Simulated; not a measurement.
A set of related cells and their work function (top / bottom face where they differ).

Cell A: a slab of TiN (rock salt, Fm-3m) cut along (100), 8 atoms, square cell of 3.00 Å (9.0 Å²), symmetry P4/nmm, 6.5 Å thick under 16 Å of vacuum, in-plane vectors held at the crystal's; planes from bottom to top: TiN × 4; all atoms within 0.5 Å of the crystal's sites, so no reconstruction; partly filled levels (a metallic host or states in the gap) with PBE; spin state with PBE: run without spin, k-point mesh 10×10×1.
```yaml
crystal:
  lattice:
    - [3.00310, 0.00000, 0.00000]
    - [0.00000, 3.00310, 0.00000]
    - [0.00000, 0.00000, 22.37055]
  atoms:
    - { symbol: Ti, position: [0.00000, 0.00000, 0.36309] }
    - { symbol: N, position: [0.50000, 0.50000, 0.35565] }
    - { symbol: Ti, position: [0.50000, 0.50000, 0.45386] }
    - { symbol: N, position: [0.00000, 0.00000, 0.45153] }
    - { symbol: Ti, position: [0.00000, 0.00000, 0.54614] }
    - { symbol: N, position: [0.50000, 0.50000, 0.54847] }
    - { symbol: Ti, position: [0.50000, 0.50000, 0.63691] }
    - { symbol: N, position: [0.00000, 0.00000, 0.64435] }
```

Cell B: a slab of composition W48, 48 atoms, oblique cell of 6.71 × 12.37 Å (80.9 Å²), symmetry P2/c, 6.8 Å thick under 16 Å of vacuum, in-plane vectors held at the given values, so it may be strained; planes from bottom to top: W12 × 4; a model cell; spin state with PBE: run without spin, k-point mesh 4×2×1.
```
CELL_PARAMETERS angstrom
      6.70601     0.00000     0.00000
      2.68240    12.07081     0.00000
      0.00000     0.00000    22.72526
ATOMIC_POSITIONS crystal
  W  0.66667 0.91667 0.35071
  W  0.66667 0.79167 0.44913
  W  0.66667 0.91667 0.55087
  W  0.66667 0.79167 0.64929
  W  0.33333 0.83333 0.35071
  W  0.33333 0.70833 0.44913
  W  0.33333 0.83333 0.55087
  W  0.33333 0.70833 0.64929
  W  0.66667 0.66667 0.35071
  W  0.66667 0.54167 0.44913
  W  0.66667 0.66667 0.55087
  W  0.66667 0.54167 0.64929
  W  0.00000 0.75000 0.35071
  W  0.00000 0.62500 0.44913
  W  0.00000 0.75000 0.55087
  W  0.00000 0.62500 0.64929
  W  0.33333 0.58333 0.35071
  W  0.33333 0.45833 0.44913
  W  0.33333 0.58333 0.55087
  W  0.33333 0.45833 0.64929
  W  0.66667 0.41667 0.35071
  W  0.66667 0.29167 0.44913
  W  0.66667 0.41667 0.55087
  W  0.66667 0.29167 0.64929
  W  0.00000 0.50000 0.35071
  W  0.00000 0.37500 0.44913
  W  0.00000 0.50000 0.55087
  W  0.00000 0.37500 0.64929
  W  0.33333 0.33333 0.35071
  W  0.33333 0.20833 0.44913
  W  0.33333 0.33333 0.55087
  W  0.33333 0.20833 0.64929
  W  0.66667 0.16667 0.35071
  W  0.66667 0.04167 0.44913
  W  0.66667 0.16667 0.55087
  W  0.66667 0.04167 0.64929
  W  0.00000 0.25000 0.35071
  W  0.00000 0.12500 0.44913
  W  0.00000 0.25000 0.55087
  W  0.00000 0.12500 0.64929
  W  0.33333 0.08333 0.35071
  W  0.33333 0.95833 0.44913
  W  0.33333 0.08333 0.55087
  W  0.33333 0.95833 0.64929
  W  0.00000 0.00000 0.35071
  W  0.00000 0.87500 0.44913
  W  0.00000 0.00000 0.55087
  W  0.00000 0.87500 0.64929
```

Computed with an electronic-structure code (plane waves, PAW), the program's default PAW set, cutoff 420 eV, 500 eV for r2SCAN. The structures are at rest with PBE, within the held lattices; other levels are single points on them. Neutral cells; Fermi-Dirac smearing of at most 0.05 eV in the solids, energies taken to zero width. The lattices are those relaxed with PBE or held as stated, so at other levels the solids can be strained, which adds to the spread. Larger cells are relaxed from a start prepared with the learned potential CHGNet, on a coarser mesh till forces fall under 0.03 eV/Å, which some starts already meet. No structure search was made; lower ones may exist. The runs are scalar-relativistic, without spin-orbit coupling. The d electrons get no Hubbard U. No correction for cell size. A dispersion term ran beside these levels; it doesn't touch the electrons. Vacuum level less Fermi level; the slabs are metallic.

Give the work function (top / bottom face where they differ) (eV) at the level PBE, cell by cell.


| cell | PBE |
|---|---|
| A | 2.78 |
| B | 5.00 |

With PBE the top face's value of B exceeds that of A by 2.22 eV.

How do the other levels compare?


```tsv
system	r2SCAN
A	2.69
B	5.06
```

With r2SCAN the top face's value of B exceeds that of A by 2.37 eV.

The program is an electronic-structure code.
